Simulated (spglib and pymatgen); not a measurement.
# MgH₁₂SO₉: a form to analyse

Space group R3, hexagonal axes (No. 146); a = b = 8.842 Å, c = 9.164 Å, α = β = 90.00°, γ = 120.00°

```
atom  site  symmetry       x       y       z
----  ----  --------  ------  ------  ------
Mg      3a        3.  0.0000  0.0000  0.9909
H       9b         1  0.0681  0.3192  0.1163
H       9b         1  0.0228  0.1806  0.2430
H       9b         1  0.5712  0.0293  0.1620
H       9b         1  0.3678  0.2197  0.1649
S       3a        3.  0.0000  0.0000  0.4954
O       9b         1  0.1918  0.0012  0.1370
O       9b         1  0.4657  0.3295  0.2044
O       9b         1  0.0494  0.1789  0.4240
```

Question: Compute the powder pattern for Cu Kα radiation (λ = 1.54184 Å).

Answer: Simulated powder pattern, Cu Kα, λ = 1.54184 Å (kinematic, ideal powder, no thermal factors, no anomalous dispersion; the 30 strongest lines at most, above 1 %, up to 2θ = 90°):

```tsv
2θ (°)	d (Å)	I/Imax (%)	hkl
15.08	5.876	17	(1 0 -1 1)
20.08	4.421	91	(1 1 -2 0)
22.61	3.932	100	(0 1 -1 2)
25.21	3.533	7.5	(0 2 -2 1)
29.24	3.055	42	(0003)
30.42	2.938	44	(2 0 -2 2)
32.44	2.760	81	(2 1 -3 1)+(3 -1 -2 1)
35.16	2.553	6.3	(3 0 -3 0)
35.73	2.513	12	(1 1 -2 3)+(2 -1 -1 3)
36.73	2.447	48	(3 -2 -1 2)+(1 2 -3 2)
41.13	2.195	6.9	(1 0 -1 4)
43.75	2.069	13	(4 -3 -1 1)+(1 3 -4 1)
46.18	1.966	9.6	(0 2 -2 4)
46.36	1.959	4.6	(0 3 -3 3)+(3 0 -3 3)
47.17	1.927	25	(4 -1 -3 2)+(3 1 -4 2)
50.83	1.796	42	(2 1 -3 4)+(3 -1 -2 4)
51.00	1.791	15	(4 -2 -2 3)+(2 2 -4 3)
54.95	1.671	26	(1 4 -5 0)+(4 1 -5 0)
56.07	1.640	6.3	(2 3 -5 2)+(5 -3 -2 2)
59.33	1.558	6.6	(1 3 -4 4)+(4 -3 -1 4)
63.45	1.466	6.5	(4 1 -5 3)+(5 -1 -4 3)
64.56	1.444	5.6	(1 1 -2 6)+(2 -1 -1 6)
67.14	1.394	9.6	(3 2 -5 4)+(5 -2 -3 4)
67.92	1.380	6.6	(4 2 -6 2)+(6 -2 -4 2)
71.64	1.317	4.6	(1 5 -6 2)+(6 -5 -1 2)
72.06	1.311	5.2	(3 0 -3 6)+(0 3 -3 6)
74.32	1.276	7.0	(6 0 -6 0)
75.69	1.257	7.4	(2 2 -4 6)+(4 -2 -2 6)
78.85	1.214	7.3	(3 4 -7 2)+(7 -4 -3 2)
86.29	1.127	7.0	(4 1 -5 6)+(5 -4 -1 6)
```

The structure is the DFT-relaxed one (GGA, GGA+U or r2SCAN) of Materials Project entry mp-23887. Analysis: spglib and pymatgen, 0.01 Å.
